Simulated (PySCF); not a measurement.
Computed with B3LYP-D3(BJ)/def2-TZVP // PBE0-D4/def2-TZVP (PySCF). All species are isolated molecules in the gas phase. One relaxed conformer stands for a flexible species; it need not be the lowest. B3LYP has the VWN-RPA correlation part, as in Gaussian. 

Reference species (SMILES): `BC(=C)C(=C)N` (neutral, multiplicity 1).

| Quantity | Result |
|---|---|
| HOMO–LUMO gap | 3.78 eV |
| LUMO | -2.18 eV |

Changed species: `BC(=C)/C=C\N`.

Q: Predict the effect on the HOMO–LUMO gap and LUMO.

A: the HOMO–LUMO gap decreases by 0.23 eV, to 3.55 eV; the LUMO rises by 0.22 eV, to -1.96 eV.
